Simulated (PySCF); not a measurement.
Precursor series W F-CH3. Isolated molecules, 0 K electronic values unless said otherwise. One relaxed conformer stands for each flexible species; it need not be the lowest.

The LUMO from two functionals at the same geometries (r2SCAN-D4/def2-SVP), both in PySCF: PBE-D3(BJ)/def2-TZVP and B3LYP-D3(BJ)/def2-TZVP. B3LYP has the VWN-RPA correlation part, as in Gaussian. 

```tsv
species	B3LYP-D3(BJ)/def2-TZVP (eV)
0 of 6 F replaced by CH3	-5.00
1 of 6 F replaced by CH3 ([W(F)5(CH3)])	-4.45
2 of 6 F replaced by CH3	-3.89
3 of 6 F replaced by CH3 ([W(F)3(CH3)3])	-3.52
5 of 6 F replaced by CH3 ([W(F)(CH3)5])	-2.58
6 of 6 F replaced by CH3 ([W(CH3)6])	-2.25
```

**Question.** What does PBE-D3(BJ)/def2-TZVP give for each?

**Answer.** 
- 0 of 6 F replaced by CH3: -5.25
- 1 of 6 F replaced by CH3 ([W(F)5(CH3)]): -4.87
- 2 of 6 F replaced by CH3: -4.42
- 3 of 6 F replaced by CH3 ([W(F)3(CH3)3]): -4.13
- 5 of 6 F replaced by CH3 ([W(F)(CH3)5]): -3.28
- 6 of 6 F replaced by CH3 ([W(CH3)6]): -2.93
Over these rows, drawn at random from the members with no instability flagged (it was tested for open shells, ions and some series alone), PBE minus B3LYP-D3(BJ): mean -0.53 eV, from -0.69 eV to -0.25 eV.
